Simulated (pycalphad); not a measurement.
Source of the numbers: pycalphad with the COST 507 light-alloy database (1999); pressure 1 atm. The data set is of 1999 and partly superseded. Phase fractions are per mole of atoms.

### Question
Give the equilibrium state of Sn-52.6Zn (at.%) at 127 °C.

### Answer
```
T = 400.00 K, P = 101325 Pa, N = 1 mol of atoms
G = -18885 J/mol, H = 2748 J/mol, S = 54.08 J/(mol K)  (SER reference)
chemical potentials (J/mol): Sn -20916, Zn -17055
phase             fraction      x(Sn)      x(Zn)
HCP_ZN              0.5242   8.61e-05     0.9999
BCT_A5              0.4758     0.9962     0.0038
```

### Question
Give the equilibrium state of Sn-52.6Zn (at.%) at 297 °C.

### Answer
```
T = 570.00 K, P = 101325 Pa, N = 1 mol of atoms
G = -30163 J/mol, H = 15017 J/mol, S = 79.26 J/(mol K)  (SER reference)
chemical potentials (J/mol): Sn -34469, Zn -26283
phase             fraction      x(Sn)      x(Zn)
LIQUID              0.7420     0.6383     0.3617
HCP_ZN              0.2580     0.0015     0.9985
```

HCP_ZN is hcp (Zn); BCT_A5 is bct (Sn).
